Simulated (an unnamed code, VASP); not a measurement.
# SnTe2 in two plane-wave programs

Aim: how closely do two programs agree when they are given the same cell, functional and k mesh? Of the first pair: The structure shown is the start of the unnamed-code relaxation below; VASP solves that cell, so the two are compared at the walk's first step.

Program: the unnamed code. Level of theory: plane waves, with VASP 6.6.1 beside it; PBE. Results are calculated unless marked as measured.

## 1. The starting structure

The cell holds 3 atoms: 1 Sn and 2 Te. Its edges and angles: a = 3.878 Å, b = 3.821 Å, c = 32.411 Å, α = 90.0°, β = 90.0°, γ = 120.5°. Vacuum lies along c.

## 2. The unnamed code: relaxation, PBE

The unnamed code runs on its PAW soft_1 files.

The two programs are compared at the cell with which this relaxation starts, whose forces are those of its first step.

input.yaml reads:

```yaml
crystal:
  lattice:
    - [3.8782260957, 0.0, 0.0]
    - [-1.9391130478, 3.2927865887, 0.0]
    - [0.0, 0.0, 32.41096548]
  atoms:
    - { symbol: Sn, position: [0.331921587, 0.6638431739, 0.3085375537] }
    - { symbol: Te, position: [0.6673725398, 0.3347450797, 0.3746370601] }
    - { symbol: Te, position: [0.6673725398, 0.3347450797, 0.2424380472] }
  periodic: [true, true, false]
kpoints:
  mp_grid: { grid: [12, 12, 1] }
hamiltonian:
  xc: pbe
  pseudopotentials: { kind: paw, paw: { folder: soft_1 } }
scf:
  occupations: { method: methfessel_paxton, width: 0.2 }
output:
  forces: true
  stress: true
  eigenvalues: true
relax:
  adjacent_minimum: "off"
  f_tol: 0.001
  max_steps: 60
```

Command:

```bash
dft run input.yaml --threads 4 --pin off --max-ram 16384MiB --backend cpu --events-out ev --progress --plain --runs-dir out
```

Numbers of over 12 decimals in the logs are rounded to 6 here.

The log of the run:

```text
Warning: output.stress: scf.convergence.dr2_threshold = 1e-9 eV (the default of a walk held to its f_tol) is looser than the 3e-10 eV advised for a printed stress (1e-10 eV for each atom of the cell: 3). What an SCF threshold leaves in a stress goes as its square root, and in the free energy as the threshold itself, and one threshold admits the most on a small cell: [figures from the program's tests cut] Every solve  [...]
Engine: dft, aarch64-unknown-linux-gnu
Pseudopotentials: kind: paw
Pseudopotential: Sn, paw, valence charge 14, recommended cutoff 420 eV (normal), soft_1/Sn.paw
Pseudopotential: Te, paw, valence charge 16, recommended cutoff 420 eV (normal), soft_1/Te.paw
Functional definition: PBE
  parameter kappa = 0.804
  parameter beta = 0.066725
  exchange = pbe_x(kappa = kappa, mu = beta*pi^2/3)
  correlation = pbe_c(beta = beta)
Crystal: 3 atoms, lattice volume = 413.894 Å³
Basis set: ecut = 420 eV, 8121 PW (Γ), exchange–correlation on 54×54×450 points (8 copies of the dense FFT grid, shifted against one another)
Bands: 28, of which v1, the nominal top of the filled ones, is band 23 counted from 1 (22 counted from 0)
Symmetry: 4 space group operations
Space group: Amm2 (ITA 38), of the structure as read, at distance tolerance 7.5e-5 Å
k-points: 43 of 144 (time reversal used)
Non-local potential: Sn, projectors of the file, l = 0: 2, l = 1: 2, l = 2: 2, l = 3: 1
Non-local potential: Te, projectors of the file, l = 0: 2, l = 1: 2, l = 2: 2, l = 3: 1
PAW form: soft (Blöchl's): semilocal exchange-correlation on the pseudo side does not see the compensation charge
PAW one-centre angular grid: Sn, 590 points (default); XC on 64 Gauss nodes
PAW one-centre angular grid: Te, 590 points (default); XC on 64 Gauss nodes
Initial density: superposition of atomic densities (neutral atoms: chi_scale 0, normalization atom)
Initial wavefunctions: pseudopotential atomic-orbital guess
Functional: x = pbe(κ = 0.804, μ = 0.219515), c = pbe(β = 0.066725)
iter 1 solved again at ethr=4.68e-4 eV; its pass at ethr=3.10e-3 eV (dr2=2.15e-1 eV) is discarded
SCF iter   1: F=—  HF=-19984.114661 eV  |F-HF|=—  |Δ(HF+E_count)|=         —  Δρ=6.06e-3  dr2=2.19e-1  ethr=4.68e-4  ⟨swp⟩=2.0  Hψ=10143  notcnv=0
preconditioner: auto → LDOS  [metal: Δε(μ)=0.019 eV  Ē_g=8.004 eV  σ=0.200 eV  W_gap=0.08  n_scr=30 (ndim 8)  ℏωp=7.3 eV  f_vac=0.735  D(μ)=2.44/eV (n_scr^D=10)  β→1.0]
SCF iter   2: F=—  HF=-19984.064200 eV  |F-HF|=—  |Δ(HF+E_count)|=   5.05e-2  S|Δr|=    0.00e0  Δρ=2.11e-3  dr2=2.14e-2  ethr=4.68e-4  ⟨swp⟩=3.3  Hψ=2494  notcnv=0
SCF iter   3: F=—  HF=-19984.069188 eV  |F-HF|=—  |Δ(HF+E_count)|=   4.99e-3  S|Δr|=    0.00e0  Δρ=1.15e-3  dr2=1.33e-2  ethr=4.66e-5  ⟨swp⟩=3.0  Hψ=2809  notcnv=0
SCF iter   4: F=—  HF=-19984.065670 eV  |F-HF|=—  |Δ(HF+E_count)|=   3.52e-3  S|Δr|=    0.00e0  Δρ=1.52e-4  dr2=1.08e-4  ethr=2.88e-5  ⟨swp⟩=3.6  Hψ=2915  notcnv=0  defer=4
SCF iter   5: F=—  HF=-19984.065720 eV  |F-HF|=—  |Δ(HF+E_count)|=   5.01e-5  S|Δr|=    0.00e0  Δρ=4.60e-5  dr2=1.42e-5  ethr=2.35e-7  ⟨swp⟩=3.2  Hψ=2204  notcnv=0  defer=4
SCF iter   6: F=—  HF=-19984.065717 eV  |F-HF|=—  |Δ(HF+E_count)|=   3.15e-6  S|Δr|=    0.00e0  Δρ=1.05e-5  dr2=3.19e-7  ethr=3.08e-8  ⟨swp⟩=3.4  Hψ=2598  notcnv=0  defer=4
SCF iter   7: F=-19984.065718 eV  HF=-19984.065717 eV  |F-HF|=1.26e-7  |Δ(HF+E_count)|=   4.44e-7  S|Δr|=    0.00e0  Δρ=2.24e-6  dr2=2.06e-8  ethr=2.17e-10  ⟨swp⟩=16.0  Hψ=7980  notcnv=0
SCF 1 converged in 7 iterations: F = -19984.065718 eV  dr2 = 2.06e-8
  greatest PAW one-centre occupation: 0.998 electrons in one spin orbital (limit 2), on the Te atom at site 1 (counted from 0), in its partial waves of l = 2
relax step   1: F+E_penalty+E_count = -19984.06571753 eV  Δ(F+E_penalty+E_count) = +0.000e0 eV  max|allowed force component| = 4.296e-2 eV/Å  Δτ_max = 0.0000 Å  (7 SCF iters, dr2 threshold 1.00e-7 eV, accepted)
[...]
relax step   2: F+E_penalty+E_count = -19984.06626589 eV  Δ(F+E_penalty+E_count) = -5.484e-4 eV  max|allowed force component| = 1.171e-2 eV/Å  Δτ_max = 0.0142 Å  (5 SCF iters, dr2 threshold 1.15e-7 eV, accepted)
[...]
relax step   3: F+E_penalty+E_count = -19984.06631970 eV  Δ(F+E_penalty+E_count) = -5.380e-5 eV  max|allowed force component| = 6.733e-3 eV/Å  Δτ_max = 0.0027 Å  (4 SCF iters, dr2 threshold 8.56e-9 eV, accepted)
[...]
relax step   4: F+E_penalty+E_count = -19984.06633129 eV  Δ(F+E_penalty+E_count) = -1.159e-5 eV  max|allowed force component| = 1.386e-3 eV/Å  Δτ_max = 0.0017 Å  (4 SCF iters, dr2 threshold 3.37e-9 eV, accepted)
[...]
relax step   5: F+E_penalty+E_count = -19984.06633176 eV  Δ(F+E_penalty+E_count) = -4.695e-7 eV  max|allowed force component| = 2.693e-5 eV/Å  Δτ_max = 0.0004 Å  (4 SCF iters, accepted)
SCF converged after 4 iterations
Stability not checked: this state was not tested for a lower state beside it, because cold or Methfessel-Paxton smearing, or corrected tetrahedra, fill the levels in a way that the test cannot read (fill_not_monotonic; see scf.lower_state_search)
Free energy (F): -19984.066332 eV
Harris-Foulkes:  -19984.066332 eV  (|F-HF|=2.45e-9)
Internal energy: -19984.066069 eV  (E = F + TS)
E sigma→0 (E₀):  -19984.066266 eV
Entropy (-TS):   -0.000262 eV (-0.087 meV/atom)
Fermi energy:    -5.142754 eV
--- Per-component energies (eV) ---
  E_band       = -1250.977485
  E_kinetic    = 508.779768
  E_local      = -93863.208984  (includes V_loc(G=0)·N_el)
  E_nonlocal   = 275.078905
  E_hartree    = 46610.326844
  E_xc         = -369.301020
  E_vxc        = -281.860238  (∫ρ·V_xc dr)
  E_paw        = -13708.954822  (= ΣΔE_a)
  E_vpaw       = -1110.420858  (= ΣTr[D̂ρ^β])
  E_aug_tail   = 0.000468  (compensation charges beyond the density's cutoff)
  E_ewald      = 40563.212771
  E_smearing   = -0.000262  (= −TS)
  E_closure    = -0.000000  (closes the sum)
  Σ components = -19984.066332   (vs F -19984.066332, Δ=0.00e0)
--- Forces (eV/Å), atoms counted from 1 ---
  atom   1  Sn    -0.00000000    -0.00002708     0.00000000
  atom   2  Te     0.00000000     0.00001331    -0.00000409
  atom   3  Te     0.00000000     0.00001331     0.00000409
  max |Σ_I F_I| component: 4.49e-7 eV/Å
--- 2D stress c σ (N/m, compression-positive) ---
       -0.271427      -0.000000      -0.000000
       -0.000000      -0.557104       0.000000
        0.000000       0.000000       0.000000
  P = ½ c Tr σ = -0.4143 N/m
--- Band table (eV; the first three rows and the last of 43) ---
  k-point 0: bands = [... 19 lower, -4.6351, -4.4684, -4.4577, -4.1096, -3.9889, -1.1536 (-1.1537°), -1.0878 (-1.0878°), -0.9772, ... 1 higher]
  k-point 1: bands = [... 19 lower, -5.3705, -4.8149, -4.5550, -4.2150, -4.0201, -1.4402 (-1.4402°), -0.9922 (-0.9922°), -0.8874, ... 1 higher]
  k-point 2: bands = [... 19 lower, -6.5458, -5.6551, -5.2283, -4.4789, -3.9995, -2.1812, -0.8834 (-0.8834°), -0.5779, ... 1 higher]
  k-point 42: bands = [... 19 lower, -8.2254, -8.1082, -6.7434, -5.9457, -5.1939, -3.2994, -1.1575, -1.0271, ... 1 higher]
  ° read free of the cell's end (the report's vacuum.weakly_bound_levels)
--- Relaxed structure (5 steps of the walk, 5 accepted, 0 SCFs on fresh bases) ---
  F+E_penalty+E_count = -19984.06633176 eV   max|allowed force component| = 2.693e-5 eV/Å
  cell:  # Å, volume = 413.8936 Å³
    - [3.8782260957, -2.944490149262705e-11, 0.0]
    - [-1.939113047825, 3.292787, 0.0]
    - [0.0, 0.0, 32.41096548]
  atoms:
    - { symbol: Sn, position: [0.330695, 0.661391, 0.308538] }
    - { symbol: Te, position: [0.667986, 0.335971, 0.374301] }
    - { symbol: Te, position: [0.667986, 0.335971, 0.242774] }
```

Elapsed: 59 s, on 4 threads of Arm Neoverse V1, shared host; peak memory 0.94 GiB.

In the SCF lines HF is the Harris–Foulkes energy and dr2 the Hartree energy of the density residual, in eV; the loop may stop once dr2 is under the threshold and the program's other checks hold. Hψ counts applications of the Hamiltonian.

## 3. VASP: single point, PBE, start cell, pair 1

The same cell, functional, mesh and smearing now go to VASP, with its own data sets.

Lines of VASP's logs that name or quote its potential files are left out.

INCAR reads:

```
SYSTEM = SnTe2
PREC = Accurate
ENCUT = 400
EDIFF = 1E-06
NELM = 120
ISMEAR = 1
SIGMA = 0.2
LREAL = .FALSE.
ALGO = Normal
GGA = PE
NBANDS = 19
LORBIT = 11
LWAVE = .FALSE.
LCHARG = .FALSE.
ISIF = 2
LDIPOL = .TRUE.
IDIPOL = 3
DIPOL = 0.5 0.5 0.309
LVHAR = .TRUE.
LASPH = .TRUE.
GGA_COMPAT = .FALSE.
NELMDL = -8
KPAR = 2
```

POSCAR reads:

```
SnTe2
1.0
    3.8782260957      0.0000000000      0.0000000000
   -1.9391130478      3.2927865887      0.0000000000
    0.0000000000      0.0000000000     32.4109654800
Sn Te
1 2
Direct
    0.3319216021      0.6638432043      0.3085375536
    0.6673725232      0.3347450466      0.3746370656
    0.6673725232      0.3347450466      0.2424380416
```

KPOINTS reads:

```
Automatic mesh
0
Gamma
12 12 1
0 0 0
```

PAW data sets: Sn_d and Te (PBE family, release 64).

Command:

```bash
mpirun -np 2 vasp_std
```

The log of the run:

```text
[banner, memory and clock lines left out]
running    2 mpi-ranks, on    1 nodes
 distrk:  each k-point on    1 cores,    2 groups
 distr:  one band on    1 cores,    1 groups

 POSCAR found type information on POSCAR SnTe
 POSCAR found :  2 types and       3 ions
 LDA part: xc-table for (Slater+PW92), standard interpolation
 POSCAR, INCAR and KPOINTS ok, starting setup
 FFT: planning ... GRIDC
 FFT: planning ... GRID_SOFT
 FFT: planning ... GRID
 WAVECAR not read
 entering main loop
       N       E                     dE             d eps       ncg     rms          rms(c)
DAV:   1     0.147448411971E+03    0.14745E+03   -0.91026E+03  1978   0.821E+02
DAV:   2     0.378841828499E+01   -0.14366E+03   -0.14055E+03  2246   0.200E+02
DAV:   3    -0.935847416399E+01   -0.13147E+02   -0.13068E+02  1981   0.710E+01
DAV:   4    -0.983653100804E+01   -0.47806E+00   -0.47731E+00  2432   0.158E+01
DAV:   5    -0.984498248091E+01   -0.84515E-02   -0.84511E-02  2346   0.199E+00
DAV:   6    -0.984522706629E+01   -0.24459E-03   -0.24458E-03  2493   0.240E-01
DAV:   7    -0.984523520895E+01   -0.81427E-05   -0.81428E-05  2413   0.431E-02
DAV:   8    -0.984523555374E+01   -0.34479E-06   -0.34452E-06  2181   0.673E-03    0.612E+00
DAV:   9    -0.980709509595E+01    0.38140E-01   -0.59881E-02  2101   0.242E+00    0.368E+00
DAV:  10    -0.979607454848E+01    0.11021E-01   -0.55682E-02  2009   0.173E+00    0.261E-01
DAV:  11    -0.979582832279E+01    0.24623E-03   -0.62851E-03  1804   0.663E-01    0.222E-01
DAV:  12    -0.979572708393E+01    0.10124E-03   -0.32713E-04  2413   0.137E-01    0.106E-01
DAV:  13    -0.979562237627E+01    0.10471E-03   -0.12660E-04  2002   0.889E-02    0.514E-02
DAV:  14    -0.979559152410E+01    0.30852E-04   -0.73557E-05  2068   0.411E-02    0.111E-02
DAV:  15    -0.979563702384E+01   -0.45500E-04   -0.45317E-05  1784   0.278E-02    0.170E-02
DAV:  16    -0.979568536591E+01   -0.48342E-04   -0.30965E-06  1469   0.732E-03    0.589E-03
DAV:  17    -0.979579366385E+01   -0.10830E-03   -0.94651E-06  1474   0.871E-03    0.561E-03
DAV:  18    -0.979582625484E+01   -0.32591E-04   -0.13531E-06  1727   0.449E-03    0.381E-03
DAV:  19    -0.979586058810E+01   -0.34333E-04   -0.10837E-06  1581   0.300E-03    0.338E-03
DAV:  20    -0.979586529305E+01   -0.47049E-05   -0.46926E-08  1627   0.128E-03    0.203E-03
DAV:  21    -0.979587014186E+01   -0.48488E-05   -0.82578E-08  1552   0.105E-03    0.104E-03
DAV:  22    -0.979587252539E+01   -0.23835E-05   -0.34802E-08  1474   0.605E-04    0.596E-04
DAV:  23    -0.979587347357E+01   -0.94818E-06   -0.15694E-08  1426   0.392E-04
   1 F= -.97958735E+01 E0= -.97961874E+01  d E =0.941656E-03
```

Parts of OUTCAR (step 3):

```text
ion  position               nearest neighbor table
   1  0.332  0.664  0.309-   3 3.08   2 3.08   3 3.09   2 3.09   3 3.09   2 3.09
   2  0.667  0.335  0.375-   1 3.08   1 3.09   1 3.09
   3  0.667  0.335  0.242-   1 3.08   1 3.09   1 3.09

  LATTYP: Found a base centered orthorhombic cell.
 ALAT       =     3.8782260957
 B/A-ratio  =     1.6980890270
 C/A-ratio  =     8.3571624449

 Subroutine GETGRP returns: Found  4 space group operations
 (whereof  2 operations were pure point group operations)

The static configuration has the point symmetry C_1h.
 The point group associated with its full space group is C_2v.

 Found     43 irreducible k-points:

   k-points           NKPTS =     43   k-points in BZ     NKDIM =     43   number of bands    NBANDS=     19

   dimension x,y,z NGX =    28 NGY =   28 NGZ =  216
   dimension x,y,z NGXF=    56 NGYF=   56 NGZF=  432

   ENCUT  =  400.0 eV  29.40 Ry    5.42 a.u.   6.32  6.23 52.85*2*pi/ulx,y,z

   NELECT =      26.0000    total number of electrons

 k-points in reciprocal lattice and weights: Automatic mesh
   0.00000000  0.00000000  0.00000000       0.007
   0.08333333 -0.00000000  0.00000000       0.028
   0.16666667  0.00000000  0.00000000       0.028
   0.25000000 -0.00000000  0.00000000       0.028
   0.33333333  0.00000000  0.00000000       0.028
   0.41666667  0.00000000  0.00000000       0.028
   0.50000000 -0.00000000  0.00000000       0.014
   0.00000000  0.08333333  0.00000000       0.014
   0.08333333  0.08333333  0.00000000       0.028
[...]
0.16666667  0.41666667  0.00000000       0.014
   0.00000000  0.50000000  0.00000000       0.007

 dipolmoment           0.000000      0.000000      0.000002 electrons x Angstroem

 average (electrostatic) potential at core
       1-109.4335       2 -96.7667       3 -96.7667

 E-fermi :  -2.5942

 k-point     1 :       0.0000    0.0000    0.0000
  band No.  band energies     occupation
    ...
      5     -23.7732      2.00000
      6     -14.6247      2.00000
      7     -13.8246      2.00000
      8      -9.3672      2.00000
      9      -5.1624      2.00000
     10      -2.0563     -0.00095
     11      -1.9507     -0.00005
     12      -1.9130     -0.00002
     13      -1.5551     -0.00000
     14      -1.4403     -0.00000
    ...

 k-point     2 :       0.0833   -0.0000    0.0000
  band No.  band energies     occupation
    ...
      6     -14.5509      2.00000
      7     -13.7609      2.00000
      8      -9.3190      2.00000
      9      -5.0985      2.00000
     10      -2.9209      2.04306
     11      -2.1137     -0.00354
     12      -2.0914     -0.00217
     13      -1.5614     -0.00000
     14      -1.5135     -0.00000
     15       1.0643     -0.00000
    ...

 k-point     3 :       0.1667    0.0000    0.0000
  band No.  band energies     occupation
    ...
      7     -13.5773      2.00000
      8      -9.1926      2.00000
      9      -4.9369      2.00000
     10      -4.0952      2.00000
     11      -3.1773      2.00030
     12      -2.5013      0.30001
     13      -1.8027     -0.00000
     14      -1.4678     -0.00000
     15       0.3565     -0.00000
     16       1.7566      0.00000
    ...

  Total       -0.3610494     -0.5321700     -0.1882068     -0.0000000      0.0000000      0.0000000
  in kB       -1.3976180     -2.0600242     -0.7285463     -0.0000000      0.0000000      0.0000000
  external PRESSURE =      -1.3953961 kB  Pullay stress =       0.0000000 kB

  energy-cutoff  :      400.00
  volume of cell :      413.89
      direct lattice vectors                 reciprocal lattice vectors
     3.878226096  0.000000000  0.000000000     0.257849846  0.151847071  0.000000000
    -1.939113048  3.292786589  0.000000000     0.000000000  0.303694143  0.000000000
     0.000000000  0.000000000 32.410965480     0.000000000  0.000000000  0.030853755

 POSITION                                       TOTAL-FORCE (eV/Angst)
 -----------------------------------------------------------------------------------
     -0.00000      2.18589     10.00000        -0.000000     -0.024229      0.000000
      1.93911      1.10224     12.14235         0.000000      0.012115     -0.038977
      1.93911      1.10224      7.85765         0.000000      0.012115      0.038977
 -----------------------------------------------------------------------------------
    total drift:                                0.000000      0.000411     -0.000202

  FREE ENERGIE OF THE ION-ELECTRON SYSTEM (eV)
  ---------------------------------------------------
  free  energy   TOTEN  =        -9.7958734736 eV

  energy  without entropy=       -9.7968151291  energy(sigma->0) =       -9.79618736

 vacuum level on the upper side and lower side of the slab         2.544         2.544

 total charge
# of ion       s       p       d       tot
------------------------------------------
    1        1.278   0.841  10.004  12.122
    2        1.412   1.851   0.025   3.287
    3        1.412   1.851   0.025   3.287
--------------------------------------------------
tot          4.101   4.543  10.053  18.697

[... 3 further parts left out ...]
```

The run ends at a pressure of -0.14 GPa, with forces up to 0.041 eV/Å.

## 4. Comparison

Known differences besides the potentials themselves: the unnamed code cuts the interaction across the vacuum, VASP repeats the sheet with a dipole correction (LDIPOL); the data sets hold 46 valence electrons in the unnamed code (on its PAW soft_1 files) and 26 in VASP; the cutoff is 420 eV in the unnamed code and 400 eV in VASP. Total energies have different zeros and are not compared.

Forces (eV/Å; atoms numbered as in POSCAR):

```
atom       unnamed x, y, z          VASP x, y, z
 Sn1  0.000, -0.024, 0.000  0.000, -0.024, 0.000
 Te2  0.000, 0.012, -0.043  0.000, 0.012, -0.039
 Te3   0.000, 0.012, 0.043   0.000, 0.012, 0.039
```

The forces differ by 1.9 meV/Å r.m.s., which is 9.0 % of the r.m.s. force of 0.021 eV/Å (both taken over all components). Where the cell holds vacuum, a pressure given here is an average over it and none of the material.

## 5. The unnamed code: relaxation, PBE

This run makes the geometry at which the two programs are then compared.

The structure compared here is the end of the unnamed-code relaxation.

This is the run of step 2 again, met here at its other cell.

## 6. VASP: single point, PBE, relaxed atoms in a fixed cell, pair 2

The same cell, functional, mesh and smearing now go to VASP, with its own data sets.

INCAR is that of step 3.

POSCAR reads:

```
SnTe2
1.0
    3.8782260957      0.0000000000      0.0000000000
   -1.9391130478      3.2927865887      0.0000000000
    0.0000000000      0.0000000000     32.4109654800
Sn Te
1 2
Direct
    0.3306952606      0.6613905212      0.3085375537
    0.6679857030      0.3359714061      0.3743006079
    0.6679857030      0.3359714061      0.2427744996
```

KPOINTS is that of step 3.

Command:

```bash
mpirun -np 2 vasp_std
```

The log of the run:

```text
[... set-up lines as in an earlier step ...]
 entering main loop
       N       E                     dE             d eps       ncg     rms          rms(c)
DAV:   1     0.147631019472E+03    0.14763E+03   -0.91040E+03  1978   0.821E+02
DAV:   2     0.382171659807E+01   -0.14381E+03   -0.14068E+03  2232   0.200E+02
DAV:   3    -0.935238256189E+01   -0.13174E+02   -0.13095E+02  1973   0.711E+01
DAV:   4    -0.983758734046E+01   -0.48520E+00   -0.48444E+00  2426   0.159E+01
[...]
DAV:  21    -0.979640318151E+01   -0.49056E-05   -0.81530E-08  1568   0.103E-03    0.100E-03
DAV:  22    -0.979640553107E+01   -0.23496E-05   -0.34866E-08  1506   0.607E-04    0.609E-04
DAV:  23    -0.979640644213E+01   -0.91106E-06   -0.14231E-08  1424   0.381E-04
   1 F= -.97964064E+01 E0= -.97962704E+01  d E =-.408258E-03
```

Hardware: 2 MPI ranks of AMD EPYC 9R45 (Zen 5), shared host.

Parts of OUTCAR (step 6):

```text
  Total       -0.2374160     -0.4651552     -0.0050502     -0.0000000      0.0000000      0.0000000
  in kB       -0.9190348     -1.8006107     -0.0195492     -0.0000000      0.0000000      0.0000000
  external PRESSURE =      -0.9130649 kB  Pullay stress =       0.0000000 kB

 POSITION                                       TOTAL-FORCE (eV/Angst)
 -----------------------------------------------------------------------------------
      0.00000      2.17782     10.00000         0.000000      0.000158      0.000000
      1.93911      1.10628     12.13144        -0.000000     -0.000079      0.003817
      1.93911      1.10628      7.86856        -0.000000     -0.000079     -0.003817
 -----------------------------------------------------------------------------------
    total drift:                                0.000000      0.000274     -0.000240

  FREE ENERGIE OF THE ION-ELECTRON SYSTEM (eV)
  ---------------------------------------------------
  free  energy   TOTEN  =        -9.7964064421 eV

  energy  without entropy=       -9.7959981840  energy(sigma->0) =       -9.79627036

[... 2 parts as in an earlier step ...]

[... 1 further part left out ...]
[key lines of the parts left out:]
E-fermi :  -2.6015
```

The run ends at a pressure of -0.09 GPa, with forces up to 0.0038 eV/Å.

[end of part 1 of 2]

[Lines on the potential files, build, host, timing and source positions are cut from VASP's logs without a mark.]

[Logs are printed without paths, hosts, clocks, repeated set-up lines and the standing remarks that a program may print on its own settings, such as how far it seeks lower states.]

[Hosts, paths, dates, database ids (printed as entryN), source tags and the programs' standing remarks are cut or masked in the printed files.]

[VASP runs that did not converge can be left out without a line of their own.]
